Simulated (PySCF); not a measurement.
Gas-phase reaction: 2 NH3 + 2 N + 3 i-Si4H10 → 4 trisilylamine

Computed with PySCF and rigid-rotor harmonic-oscillator thermochemistry at 1 bar. † marks an energy on the PBE0/def2-TZVP geometry and frequencies; other levels use their own. MP2 freezes the core. 6-31G* has spherical d functions here. Open shells (unrestricted): N (multiplicity 4); the rest are closed-shell singlets. B3LYP is the form with VWN-RPA correlation. MP2 isn't extrapolated to the basis-set limit.

```
level               ΔH°(298 K), kJ
------------------  --------------
B3LYP/6-31G*                 -1459
HF/6-31G*                    -1081
MP2/def2-SVP†                -1524
PBE0/def2-SVP†          (withheld)
PBE0/def2-TZVP          (withheld)
ωB97X-V/def2-TZVP†      (withheld)
```

Problem. Some entries are withheld; supply them.

Solution. 
- PBE0/def2-SVP†, ΔH°(298 K), kJ: -1418
- PBE0/def2-TZVP, ΔH°(298 K), kJ: -1490
- ωB97X-V/def2-TZVP†, ΔH°(298 K), kJ: -1612
